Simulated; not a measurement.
# N on Cu(100): change of the work function, part 2 of 4

Wanted: Δφ(θ) for N/Cu(100), starting from the hollow site.

Plane-wave DFT, PBE, built-in PAW.

So far, work function, upper face (eV): step 2 (the clean slab) 4.57.

## (3) Adsorbate added, k-mesh 4×4×1, coverage 0.111 ML

System of this step: Cu36N (N/Cu(100)). The cell holds 37 atoms: 36 Cu and 1 N. Its edges and angles: a = 7.658 Å, b = 7.658 Å, c = 24.473 Å, α = 90.0°, β = 90.0°, γ = 90.0°. Vacuum lies along c.

The clean slab as it ended is repeated in the plane and the adsorbate is set on one face; the cell's size fixes the coverage, and the k-mesh shrinks with it to keep the sampling density about even. Adsorbate and upper layers relax, since the dipole depends on the height.

input.yaml

```yaml
crystal:
  lattice:
    - [7.6579664403, 0.0, 0.0]
    - [0.0, 7.6579664403, 0.0]
    - [0.0, 0.0, 24.4733545951]
  atoms:
    - { symbol: Cu, position: [0.1666666667, 0.1666666667, 0.3677468884] }
    - { symbol: Cu, position: [0.0, 0.0, 0.4415005699] }
    - { symbol: Cu, position: [0.1666666667, 0.1666666667, 0.516534416] }
    - { symbol: Cu, position: [0.0, 0.0, 0.5891292667] }
    - { symbol: Cu, position: [0.1666666667, 0.5, 0.3677468884] }
    - { symbol: Cu, position: [0.0, 0.3333333333, 0.4415005699] }
    - { symbol: Cu, position: [0.1666666667, 0.5, 0.516534416] }
    - { symbol: Cu, position: [0.0, 0.3333333333, 0.5891292667] }
    - { symbol: Cu, position: [0.1666666667, 0.8333333333, 0.3677468884] }
    - { symbol: Cu, position: [0.0, 0.6666666667, 0.4415005699] }
    - { symbol: Cu, position: [0.1666666667, 0.8333333333, 0.516534416] }
    - { symbol: Cu, position: [0.0, 0.6666666667, 0.5891292667] }
    - { symbol: Cu, position: [0.5, 0.1666666667, 0.3677468884] }
    - { symbol: Cu, position: [0.3333333333, 0.0, 0.4415005699] }
    - { symbol: Cu, position: [0.5, 0.1666666667, 0.516534416] }
    - { symbol: Cu, position: [0.3333333333, 0.0, 0.5891292667] }
    - { symbol: Cu, position: [0.5, 0.5, 0.3677468884] }
    - { symbol: Cu, position: [0.3333333333, 0.3333333333, 0.4415005699] }
    - { symbol: Cu, position: [0.5, 0.5, 0.516534416] }
    - { symbol: Cu, position: [0.3333333333, 0.3333333333, 0.5891292667] }
    - { symbol: Cu, position: [0.5, 0.8333333333, 0.3677468884] }
    - { symbol: Cu, position: [0.3333333333, 0.6666666667, 0.4415005699] }
    - { symbol: Cu, position: [0.5, 0.8333333333, 0.516534416] }
    - { symbol: Cu, position: [0.3333333333, 0.6666666667, 0.5891292667] }
    - { symbol: Cu, position: [0.8333333333, 0.1666666667, 0.3677468884] }
    - { symbol: Cu, position: [0.6666666667, 0.0, 0.4415005699] }
    - { symbol: Cu, position: [0.8333333333, 0.1666666667, 0.516534416] }
    - { symbol: Cu, position: [0.6666666667, 0.0, 0.5891292667] }
    - { symbol: Cu, position: [0.8333333333, 0.5, 0.3677468884] }
    - { symbol: Cu, position: [0.6666666667, 0.3333333333, 0.4415005699] }
    - { symbol: Cu, position: [0.8333333333, 0.5, 0.516534416] }
    - { symbol: Cu, position: [0.6666666667, 0.3333333333, 0.5891292667] }
    - { symbol: Cu, position: [0.8333333333, 0.8333333333, 0.3677468884] }
    - { symbol: Cu, position: [0.6666666667, 0.6666666667, 0.4415005699] }
    - { symbol: Cu, position: [0.8333333333, 0.8333333333, 0.516534416] }
    - { symbol: Cu, position: [0.6666666667, 0.6666666667, 0.5891292667] }
    - { symbol: "N", position: [0.1666666667, 0.1666666667, 0.6322531116] }
kpoints:
  mp_grid: { grid: [4, 4, 1] }
hamiltonian:
  xc: pbe
scf:
  occupations: { method: fermi_dirac, width: 0.1 }
  convergence: { dr2_threshold: 1.0e-08 }
efield:
  axis: 3
  dipole_correction: true
  ramp_position: 0.97
  ramp_width: 0.06
relax:
  f_tol: 0.02
  max_steps: 60
  constraints:
    - { sites: [0, 1, 4, 5, 8, 9, 12, 13, 16, 17, 20, 21, 24, 25, 28, 29, 32, 33] }
output:
  write_potential: true
  write_density: true
  volumetric_format: npy
```

Started as:

```bash
> dft run input.yaml --threads 4 --pin off --max-ram 16384MiB --backend cpu --events-out ev --progress --plain --runs-dir out
```

Numbers of over 12 decimals in the logs are rounded to 6 here.

What it wrote:

```text
[...]
Crystal: 37 atoms, lattice volume = 1435.226 Å³
Basis set: ecut = 420 eV, 27997 PW (Γ), exchange–correlation on 108×108×360 points (8 copies of the dense FFT grid, shifted against one another)
Bands: 414, of which v1, the nominal top of the filled ones, is band 345 counted from 1 (344 counted from 0)
Symmetry: 8 space group operations
[...]
k-points: 6 of 16
[...]
SCF iter   1: F=—  HF=-238878.214973 eV  |F-HF|=—  |Δ(HF+E_count)|=         —  Δρ=2.13e-3  dr2=1.00e-1  ethr=1.77e-3  p=-0.168 e·Å  D=-2.12e-2 V/Å  ΔV_dip=0.52 eV  dr2_dipole=2.59e-4  V_vac-E_F(+/−)=4.99/4.47 eV  ⟨swp⟩=8.0  Hψ=11005  notcnv=0  defer=180
[...]
SCF iter  12: F=-238878.244035 eV  HF=-238878.244035 eV  |F-HF|=1.41e-7  |Δ(HF+E_count)|=   2.29e-7  Δρ=7.56e-7  dr2=7.06e-9  ethr=1.45e-12  p=-0.166 e·Å  D=-2.10e-2 V/Å  ΔV_dip=0.51 eV  dr2_dipole=3.37e-10  V_vac-E_F(+/−)=5.04/4.53 eV  ⟨swp⟩=9.3  Hψ=16032  notcnv=0
SCF 1 converged in 12 iterations: F = -238878.244035 eV  dr2 = 7.06e-9
[...]
relax step   1: F+E_penalty+E_count = -238878.24403475 eV  Δ(F+E_penalty+E_count) = +0.000e0 eV  max|allowed force component| = 2.510e0 eV/Å  Δτ_max = 0.0000 Å  (12 SCF iters, accepted)
[...]
SCF iter  11: F=-238878.566143 eV  HF=-238878.566143 eV  |F-HF|=1.04e-7  |Δ(HF+E_count)|=  1.16e-10  Δρ=7.13e-7  dr2=6.18e-9  ethr=1.45e-12  p=-0.139 e·Å  D=-1.76e-2 V/Å  ΔV_dip=0.43 eV  dr2_dipole=5.30e-10  V_vac-E_F(+/−)=4.95/4.52 eV  ⟨swp⟩=8.8  Hψ=15694  notcnv=0
SCF 2 converged in 11 iterations: F = -238878.566143 eV  dr2 = 6.18e-9
[...]
relax step   2: F+E_penalty+E_count = -238878.56614296 eV  Δ(F+E_penalty+E_count) = -3.221e-1 eV  max|allowed force component| = 1.815e0 eV/Å  Δτ_max = 0.1259 Å  (11 SCF iters, accepted)
SCF iter   1: F=—  HF=-238878.950696 eV  |F-HF|=—  |Δ(HF+E_count)|=         —  Δρ=5.14e-3  dr2=2.92e-1  ethr=4.58e-4  p=-0.139 e·Å  D=-1.76e-2 V/Å  ΔV_dip=0.43 eV  dr2_dipole=1.67e-3  V_vac-E_F(+/−)=4.94/4.51 eV  ⟨swp⟩=5.8  Hψ=6236  notcnv=0  defer=277
[...]
SCF iter  12: F=-238878.871004 eV  HF=-238878.871004 eV  |F-HF|=1.31e-7  |Δ(HF+E_count)|=   7.00e-8  Δρ=4.82e-7  dr2=3.08e-9  ethr=1.45e-12  p=-0.096 e·Å  D=-1.22e-2 V/Å  ΔV_dip=0.30 eV  dr2_dipole=5.43e-10  V_vac-E_F(+/−)=4.80/4.50 eV  ⟨swp⟩=8.5  Hψ=15331  notcnv=0
SCF 3 converged in 12 iterations: F = -238878.871004 eV  dr2 = 3.08e-9
relax step   3: F+E_penalty+E_count = -238878.87100421 eV  Δ(F+E_penalty+E_count) = -3.049e-1 eV  max|allowed force component| = 3.928e-1 eV/Å  Δτ_max = 0.1992 Å  (12 SCF iters, accepted)
[...]
relax step   4: F+E_penalty+E_count = -238878.91122956 eV  Δ(F+E_penalty+E_count) = -4.023e-2 eV  max|allowed force component| = 2.595e-1 eV/Å  Δτ_max = 0.0802 Å  (10 SCF iters, accepted)
[...]
relax step   5: F+E_penalty+E_count = -238878.93689273 eV  Δ(F+E_penalty+E_count) = -2.566e-2 eV  max|allowed force component| = 9.664e-2 eV/Å  Δτ_max = 0.1617 Å  (11 SCF iters, accepted)
[...]
relax step   6: F+E_penalty+E_count = -238878.93980664 eV  Δ(F+E_penalty+E_count) = -2.914e-3 eV  max|allowed force component| = 3.076e-2 eV/Å  Δτ_max = 0.0259 Å  (11 SCF iters, accepted)
SCF iter   1: F=—  HF=-238878.939974 eV  |F-HF|=—  |Δ(HF+E_count)|=         —  Δρ=5.43e-4  dr2=2.43e-3  ethr=3.64e-6  p=-0.070 e·Å  D=-8.86e-3 V/Å  ΔV_dip=0.22 eV  dr2_dipole=6.85e-5  V_vac-E_F(+/−)=4.71/4.49 eV  ⟨swp⟩=3.7  Hψ=4359  notcnv=0  defer=278
[...]
SCF iter   9: F=-238878.940614 eV  HF=-238878.940614 eV  |F-HF|=2.74e-8  |Δ(HF+E_count)|=   3.17e-7  Δρ=6.29e-7  dr2=7.84e-9  ethr=1.45e-12  p=-0.069 e·Å  D=-8.70e-3 V/Å  ΔV_dip=0.21 eV  dr2_dipole=1.19e-9  V_vac-E_F(+/−)=4.71/4.49 eV  ⟨swp⟩=7.3  Hψ=17329  notcnv=0
SCF 7 converged in 9 iterations: F = -238878.940614 eV  dr2 = 7.84e-9
relax step   7: F+E_penalty+E_count = -238878.94061420 eV  Δ(F+E_penalty+E_count) = -8.076e-4 eV  max|allowed force component| = 2.007e-3 eV/Å  Δτ_max = 0.0122 Å  (9 SCF iters, accepted)
NSCF: frozen V_eff on 6 k-points
[...]
SCF converged after 9 iterations
Free energy (F): -238878.940614 eV
[...]
Internal energy: -238878.515949 eV  (E = F + TS)
E sigma→0 (E₀):  -238878.728282 eV
Entropy (-TS):   -0.424665 eV (-11.477 meV/atom)
Fermi energy:    1.830915 eV
Dipole field:    D = -0.008720 V/Å  (p = -0.069160 e·Å, saw-weighted, corrected)
Work function:   Φ+ = 4.7052 eV   Φ− = 4.4918 eV
[...]
--- Forces (eV/Å), atoms counted from 1 ---
  atom   1  Cu     0.00000000     0.00000000     0.11282726
  atom   2  Cu    -0.00346492    -0.00346492    -0.12725992
  atom   3  Cu    -0.00000000     0.00000000     0.00010247
  atom   4  Cu     0.00049481     0.00049481    -0.00065263
  atom   5  Cu     0.00000000    -0.02588244     0.10836476
  atom   6  Cu    -0.00346492     0.00346492    -0.12725992
  atom   7  Cu     0.00000000     0.00081799     0.00067274
  atom   8  Cu     0.00049481    -0.00049481    -0.00065263
  atom   9  Cu     0.00000000     0.02588244     0.10836476
  atom  10  Cu     0.00835214     0.00000000    -0.11678346
  atom  11  Cu     0.00000000    -0.00081799     0.00067274
  atom  12  Cu    -0.00039891     0.00000000    -0.00062241
  atom  13  Cu    -0.02588244     0.00000000     0.10836476
  atom  14  Cu     0.00346492    -0.00346492    -0.12725992
  atom  15  Cu     0.00081799     0.00000000     0.00067274
  atom  16  Cu    -0.00049481     0.00049481    -0.00065263
  atom  17  Cu    -0.00720534    -0.00720534     0.13170611
  atom  18  Cu     0.00346492     0.00346492    -0.12725992
  atom  19  Cu     0.00026759     0.00026759     0.00043660
  atom  20  Cu    -0.00049481    -0.00049481    -0.00065263
  atom  21  Cu    -0.00720534     0.00720534     0.13170611
  atom  22  Cu    -0.00835214     0.00000000    -0.11678346
  atom  23  Cu     0.00026759    -0.00026759     0.00043660
  atom  24  Cu     0.00039891     0.00000000    -0.00062241
  atom  25  Cu     0.02588244     0.00000000     0.10836476
  atom  26  Cu     0.00000000     0.00835214    -0.11678346
  atom  27  Cu    -0.00081799     0.00000000     0.00067274
  atom  28  Cu     0.00000000    -0.00039891    -0.00062241
  atom  29  Cu     0.00720534    -0.00720534     0.13170611
  atom  30  Cu     0.00000000    -0.00835214    -0.11678346
  atom  31  Cu    -0.00026759     0.00026759     0.00043660
  atom  32  Cu     0.00000000     0.00039891    -0.00062241
  atom  33  Cu     0.00720534     0.00720534     0.13170611
  atom  34  Cu    -0.00000000     0.00000000    -0.09228140
  atom  35  Cu    -0.00026759    -0.00026759     0.00043660
  atom  36  Cu    -0.00000000     0.00000000    -0.00200654
  atom  37  N      0.00000000     0.00000000    -0.00199793
  max |Σ_I F_I| component: 9.10e-5 eV/Å
--- Band table (eV; the first three rows and the last of 6) ---
  k-point 0: bands = [... 341 lower, 1.1700, 1.1700, 1.3968, 1.5344, 1.5344, 1.8241, 1.9321, 1.9800, ... 65 higher]
  k-point 1: bands = [... 341 lower, 1.2971, 1.3906, 1.5995, 1.6288, 1.8865, 1.9726, 2.1927, 2.1978, ... 65 higher]
  k-point 2: bands = [... 341 lower, 1.4597, 1.5905, 1.6252, 1.8060, 2.1003, 2.2075, 2.2539, 2.5393, ... 65 higher]
  k-point 5: bands = [... 341 lower, 2.0749, 2.0749, 2.0872, 2.1004, 2.1843, 2.2288, 2.2288, 2.7950, ... 65 higher]
--- Relaxed structure (7 steps of the walk, 7 accepted, 0 SCFs on fresh bases) ---
  F+E_penalty+E_count = -238878.94061420 eV   max|allowed force component| = 2.007e-3 eV/Å
  atoms:
    - { symbol: Cu, position: [0.166667, 0.166667, 0.3677468884] }
    - { symbol: Cu, position: [1.6666659794015235e-11, 1.6666659794015235e-11, 0.4415005699] }
    - { symbol: Cu, position: [0.166667, 0.166667, 0.515710] }
    - { symbol: Cu, position: [-0.00537189, -0.00537189, 0.592019] }
    - { symbol: Cu, position: [0.166667, 0.500000, 0.3677468884] }
    - { symbol: Cu, position: [1.6666659794015235e-11, 0.333333, 0.4415005699] }
    - { symbol: Cu, position: [0.166667, 0.500016, 0.516350] }
    - { symbol: Cu, position: [-0.00537189, 0.338705, 0.592019] }
    - { symbol: Cu, position: [0.166667, 0.833333, 0.3677468884] }
    - { symbol: Cu, position: [1.6666659794015235e-11, 0.666667, 0.4415005699] }
    - { symbol: Cu, position: [0.166667, 0.833317, 0.516350] }
    - { symbol: Cu, position: [-0.00143376, 0.666667, 0.588550] }
    - { symbol: Cu, position: [0.500000, 0.166667, 0.3677468884] }
    - { symbol: Cu, position: [0.333333, 1.6666659794015235e-11, 0.4415005699] }
    - { symbol: Cu, position: [0.500016, 0.166667, 0.516350] }
    - { symbol: Cu, position: [0.338705, -0.00537189, 0.592019] }
    - { symbol: Cu, position: [0.500000, 0.500000, 0.3677468884] }
    - { symbol: Cu, position: [0.333333, 0.333333, 0.4415005699] }
    - { symbol: Cu, position: [0.499488, 0.499488, 0.516749] }
    - { symbol: Cu, position: [0.338705, 0.338705, 0.592019] }
    - { symbol: Cu, position: [0.500000, 0.833333, 0.3677468884] }
    - { symbol: Cu, position: [0.333333, 0.666667, 0.4415005699] }
    - { symbol: Cu, position: [0.499488, 0.833845, 0.516749] }
    - { symbol: Cu, position: [0.334767, 0.666667, 0.588550] }
    - { symbol: Cu, position: [0.833333, 0.166667, 0.3677468884] }
    - { symbol: Cu, position: [0.666667, 1.6666659794015235e-11, 0.4415005699] }
    - { symbol: Cu, position: [0.833317, 0.166667, 0.516350] }
    - { symbol: Cu, position: [0.666667, -0.00143376, 0.588550] }
    - { symbol: Cu, position: [0.833333, 0.500000, 0.3677468884] }
    - { symbol: Cu, position: [0.666667, 0.333333, 0.4415005699] }
    - { symbol: Cu, position: [0.833845, 0.499488, 0.516749] }
    - { symbol: Cu, position: [0.666667, 0.334767, 0.588550] }
    - { symbol: Cu, position: [0.833333, 0.833333, 0.3677468884] }
    - { symbol: Cu, position: [0.666667, 0.666667, 0.4415005699] }
    - { symbol: Cu, position: [0.833845, 0.833845, 0.516749] }
    - { symbol: Cu, position: [0.666667, 0.666667, 0.589305] }
    - { symbol: N, position: [0.166667, 0.166667, 0.608076] }
```

Run time: 24 min. Hardware: 4 threads of Arm Neoverse V1, shared host; peak memory 10 GiB.

This run has no spin polarisation although its electron count is odd.

Relaxation path:

```csv
step,energy less that of the first step (eV),largest force component (eV/Å)
1,0.0000,2.5101
2,-0.3221,1.8152
3,-0.6270,0.3928
4,-0.6672,0.2595
5,-0.6929,0.0966
6,-0.6958,0.0308
7,-0.6966,0.0020
```

Forces are held to the 8 operations that the run works with; a distortion that breaks them can't arise in this run.

The atoms that moved most (Å):

```csv
atom,dx,dy,dz,length
N37,0.000,0.000,-0.592,0.592
Cu4,-0.041,-0.041,0.071,0.092
Cu16,0.041,-0.041,0.071,0.092
Cu8,-0.041,0.041,0.071,0.092
Cu20,0.041,0.041,0.071,0.092
Cu3,0.000,0.000,-0.020,0.020
Cu32,0.000,0.011,-0.014,0.018
Cu24,0.011,0.000,-0.014,0.018
```

Final coordinates:

```xyz
37
Lattice="7.6580 0.0000 0.0000 0.0000 7.6580 0.0000 0.0000 0.0000 24.4734" Properties=species:S:1:pos:R:3
Cu    1.2763    1.2763    9.0000
Cu    0.0000    0.0000   10.8050
Cu    1.2763    1.2763   12.6212
Cu   -0.0411   -0.0411   14.4887
Cu    1.2763    3.8290    9.0000
Cu    0.0000    2.5527   10.8050
Cu    1.2763    3.8291   12.6368
Cu   -0.0411    2.5938   14.4887
Cu    1.2763    6.3816    9.0000
Cu    0.0000    5.1053   10.8050
Cu    1.2763    6.3815   12.6368
Cu   -0.0110    5.1053   14.4038
Cu    3.8290    1.2763    9.0000
Cu    2.5527    0.0000   10.8050
Cu    3.8291    1.2763   12.6368
Cu    2.5938   -0.0411   14.4887
Cu    3.8290    3.8290    9.0000
Cu    2.5527    2.5527   10.8050
Cu    3.8251    3.8251   12.6466
Cu    2.5938    2.5938   14.4887
Cu    3.8290    6.3816    9.0000
Cu    2.5527    5.1053   10.8050
Cu    3.8251    6.3856   12.6466
Cu    2.5636    5.1053   14.4038
Cu    6.3816    1.2763    9.0000
Cu    5.1053    0.0000   10.8050
Cu    6.3815    1.2763   12.6368
Cu    5.1053   -0.0110   14.4038
Cu    6.3816    3.8290    9.0000
Cu    5.1053    2.5527   10.8050
Cu    6.3856    3.8251   12.6466
Cu    5.1053    2.5636   14.4038
Cu    6.3816    6.3816    9.0000
Cu    5.1053    5.1053   10.8050
Cu    6.3856    6.3856   12.6466
Cu    5.1053    5.1053   14.4223
N     1.2763    1.2763   14.8817
```

This step gave:

| Property | Result |
| --- | --- |
| energy at zero smearing | -238878.7283 eV |
| work function, upper face | 4.705 eV |
| work function, lower face | 4.492 eV |
| dipole along the normal | -0.06916 e·Å |
| step between the vacuum levels | 0.2134 eV |

Running mean over 1.805 Å of the planar mean; the ramp of the sawtooth is left out. The electron's electrostatic potential energy less the Fermi level by z:

```csv
z (Å),electron's electrostatic potential energy less the Fermi level (eV)
3,4.49
4,4.49
5,4.49
6,4.46
7,4.03
8,-1.47
9,-8.31
10,-8.73
11,-8.73
12,-8.55
13,-8.80
14,-9.02
15,-6.37
16,2.90
17,4.59
18,4.70
19,4.70
20,4.70
21,4.71
```

The relaxation took 7 steps and lowered the energy by 0.70 eV; the largest force on the free atoms ends at 0.0020 eV/Å.

The covered face has 4.71 eV, +0.13 eV against the clean one; the bare back face has moved by -0.09 eV, a measure of how thin the slab is.

(Continued in part 3 of 4.)

[Logs are printed without paths, hosts, clocks, repeated set-up lines and the standing remarks that a program may print on its own settings, such as how far it seeks lower states.]

[Hosts, paths, dates, database ids (printed as entryN), source tags and the programs' standing remarks are cut or masked in the printed files.]

[Maps of the electrostatic potential energy from the program leave out the sawtooth potential of an applied field or a dipole correction, so their vacuum need not be flat; planar profiles and work functions include it.]
